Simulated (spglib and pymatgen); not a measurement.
Space group P2₁/m (No. 11); a = 6.294 Å, b = 5.746 Å, c = 6.876 Å, α = γ = 90.00°, β = 112.84°

```csv
atom,site,symmetry,x,y,z
K,2e,m,0.0686,0.2500,0.2062
Er,2e,m,0.3859,0.2500,0.8210
Be,2e,m,0.2329,0.7500,0.4618
F,4f,1,0.7729,0.0333,0.4048
F,2e,m,0.5487,0.2500,0.5846
F,4f,1,0.3221,0.5022,0.0393
F,2e,m,0.0126,0.7500,0.2538
```

Q: List the spots of the zero-order Laue zone for the beam along [111].

A: one of each Friedel pair, out to 0.70 1/Å (kinematic intensities, thin crystal, no double diffraction; above 0.5 % of the strongest):

| hkl | g (1/Å) | d (Å) | I (%) |
|---|---|---|---|
| 1 0 -1 | 0.183 | 5.463 | 41 |
| 0 1 -1 | 0.235 | 4.257 | 34 |
| 1 -1 0 | 0.245 | 4.082 | 19 |
| 1 1 -2 | 0.343 | 2.919 | 100 |
| 2 -1 -1 | 0.363 | 2.754 | 2.8 |
| 1 -2 1 | 0.444 | 2.254 | 4.2 |
| 0 2 -2 | 0.470 | 2.128 | 68 |
| 2 -2 0 | 0.490 | 2.041 | 50 |
| 2 1 -3 | 0.497 | 2.014 | 19 |
| 3 -1 -2 | 0.520 | 1.922 | 2.7 |
| 1 2 -3 | 0.558 | 1.791 | 15 |
| 3 -2 -1 | 0.592 | 1.690 | 6.0 |
| 3 1 -4 | 0.665 | 1.503 | 0.8 |
| 2 -3 1 | 0.677 | 1.477 | 3.8 |
| 2 2 -4 | 0.685 | 1.459 | 14 |
| 0 3 -3 | 0.705 | 1.419 | 2.1 |

Coordinates from mp-1211447 of the Materials Project (computed, not measured). Analysis: spglib and pymatgen, 0.01 Å.
